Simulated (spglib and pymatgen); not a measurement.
Space group P-62m (No. 189); a = b = 8.0550 Å, c = 3.6983 Å, α = β = 90.00°, γ = 120.00°

```
atom  site  symmetry       x       y       z
----  ----  --------  ------  ------  ------
Mg      3f       m2m  0.0000  0.2790  0.0000
Mg      3g       m2m  0.3786  0.3786  0.5000
Tl      2c      -6..  0.3333  0.6667  0.0000
Tl      1b      -62m  0.0000  0.0000  0.5000
```

Do the factor-group analysis of the Γ-point phonons.

Point group -6m2, 9 atoms in the primitive cell, 27 modes. Γ = 2A1' + 2A2' + 7E' + A1'' + 4A2'' + 2E''. Acoustic: E' + A2''. IR active: 6E' + 3A2''. Raman active: 2A1' + 6E' + 2E''. Silent: 2A2' + A1''. (Labels as in phonopy's character tables, standard setting.)

The structure is the DFT-relaxed one (GGA, GGA+U or r2SCAN) of Materials Project entry mp-567244. Analysis: spglib and pymatgen, 0.01 Å.
